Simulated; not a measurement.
Rows from a G0W0 calculation on Si3N4 (I-43d) (G0W0 on LDA, plane waves, PAW; 4×4×4 mesh, 289 empty bands, screening to 96 eV, plasmon pole), in eV. Spin-orbit coupling is left out.

| row | k | band | start | Σx | Σc at the solution | Vxc |
| --- | --- | --- | --- | --- | --- | --- |
| A | (0.000, 0.000, -0.500) | c1 | 13.860 | -7.380 | -4.381 | -12.927 |
| B | (0.250, 0.250, -0.250) | c1 | 12.990 | -6.771 | -4.306 | -12.131 |
| C | (0.250, 0.250, -0.250) | v1 | 8.632 | -21.507 | 3.479 | -17.592 |
| D | (0.000, 0.000, -0.500) | c3 | 14.897 | -8.999 | -4.649 | -14.952 |
| E | (0.250, 0.250, -0.250) | c2 | 13.261 | -7.597 | -4.368 | -13.075 |
| F | (0.000, 0.000, -0.500) | v1 | 9.042 | -21.804 | 3.474 | -17.940 |

**Question.** Work out each quasiparticle level and how far it moved.

The quasiparticle equation reads E = start + Σx + Σc(E) − Vxc.

| row | E (eV) | shift (eV) |
| --- | --- | --- |
| A | 15.027 | +1.166 |
| B | 14.043 | +1.053 |
| C | 8.196 | −0.436 |
| D | 16.201 | +1.304 |
| E | 14.371 | +1.110 |
| F | 8.652 | −0.390 |

Limits: not at the basis limit.

Cost of the run (G0W0, LDA, Si3N4, 14 atoms, k-mesh 4×4×4, cutoff 420 eV, 289 empty bands, screening cutoff 96 eV, plasmon pole): 29 s of wall time on 1 × NVIDIA H100 80GB HBM3 (shared by up to 6 runs) with 3 threads of AMD EPYC 7R13 (Zen 3), shared host.

[Runs of the session that timed out or met a known fault of the program may be left out.]

[Cells called generated may have been cut or substituted from an entry of the Crystallography Open Database or the Materials Project.]

[Hosts, paths, dates, database ids (printed as entryN), source tags and the programs' standing remarks are cut or masked in the printed files.]
